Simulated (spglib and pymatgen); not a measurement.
**Eu8In3: a form to analyse**

An unreduced description of a crystal follows.

```
CELL_PARAMETERS angstrom
      9.92718     0.00000     0.00000
      6.97177    11.62957    -9.43537
     -4.91131     8.68803     0.00000
ATOMIC_POSITIONS crystal
  Eu 0.98048 0.53708 0.32467
  Eu 0.62808 0.89138 0.97507
  Eu 0.74518 0.53928 0.87327
  Eu 0.43998 0.57348 0.05467
  Eu 0.28668 0.88888 0.27937
  Eu 0.99348 0.59578 0.67287
  Eu 0.33488 0.59828 0.36857
  Eu 0.25648 0.13038 0.31647
  Eu 0.62618 0.35088 0.98767
  Eu 0.18158 0.91368 0.59327
  Eu 0.87638 0.94788 0.77467
  Eu 0.99538 0.13628 0.66027
  Eu 0.62688 0.13008 0.93747
  Eu 0.64108 0.95008 0.32327
  Eu 0.36508 0.35678 0.33147
  Eu 0.99468 0.35708 0.71047
  In 0.81078 0.74358 0.82397
  In 0.51068 0.21798 0.18727
  In 0.11088 0.26918 0.46067
  In 0.81078 0.24358 0.82397
  In 0.48318 0.74308 0.16137
  In 0.13838 0.74408 0.48657
```

Question: Reduce this cell to its standard setting and name the space group.

Answer: Triclinic, point group -1, Pearson symbol aP22; the primitive cell holds 22 atoms. Sites, in one of the equivalent choices of origin:

Space group P-1 (No. 2); a = 9.927 Å, b = 9.980 Å, c = 10.075 Å, α = 99.13°, β = 101.19°, γ = 119.48°

```tsv
atom	site	symmetry	x	y	z
Eu	2i	1	0.0409	0.9394	0.3299
Eu	2i	1	0.0773	0.2290	0.1073
Eu	2i	1	0.4651	0.2989	0.3522
Eu	2i	1	0.7026	0.5000	0.1135
Eu	2i	1	0.1212	0.6007	0.3547
Eu	2i	1	0.3325	0.8793	0.1132
Eu	2i	1	0.4632	0.2942	0.7065
Eu	2i	1	0.7699	0.1550	0.2957
In	2i	1	0.1719	0.3369	0.5005
In	2i	1	0.3257	0.1623	0.9744
In	1c	-1	0.0000	0.5000	0.0000
In	1f	-1	0.5000	0.0000	0.5000
```

Coordinates from mp-1192827 of the Materials Project (computed, not measured). By spglib and pymatgen, symprec 0.01 Å.
